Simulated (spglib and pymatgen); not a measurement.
EuGe2 in P-3m1

Space group P-3m1 (No. 164); a = b = 4.3582 Å, c = 4.2906 Å, α = β = 90.00°, γ = 120.00°

| atom | site | symmetry | x | y | z |
|---|---|---|---|---|---|
| Eu | 1a | -3m. | 0.0000 | 0.0000 | 0.0000 |
| Ge | 2d | 3m. | 0.3333 | 0.6667 | 0.4843 |

In a 2×2×2 supercell of the conventional cell, repeated periodically, the Ge atom at (0.3333, 0.6667, 0.4843) of the first cell is removed; no atom relaxes.

Problem. Which space group has the crystal after this change?

Solution. Trigonal, point group 3m (order 6, from 12), Pearson symbol hP23. Geometry alone; nothing is said of energy. Sites in one of the equivalent settings:

Space group P3m1 (No. 156); a = b = 8.7165 Å, c = 8.5813 Å, α = β = 90.00°, γ = 120.00°

```tsv
atom	site	symmetry	x	y	z
Eu	3d	.m.	0.3333	0.1667	0.0000
Eu	3d	.m.	0.3333	0.1667	0.5000
Eu	1b	3m.	0.3333	0.6667	0.0000
Eu	1b	3m.	0.3333	0.6667	0.5000
Ge	3d	.m.	0.1667	0.3333	0.2579
Ge	3d	.m.	0.1667	0.3333	0.7579
Ge	1c	3m.	0.6667	0.3333	0.2579
Ge	1c	3m.	0.6667	0.3333	0.7579
Ge	1a	3m.	0.0000	0.0000	0.7421
Ge	3d	.m.	0.5000	0.5000	0.2421
Ge	3d	.m.	0.5000	0.5000	0.7421
```

Coordinates from mp-22116 of the Materials Project (computed, not measured). By spglib and pymatgen, symprec 0.01 Å.
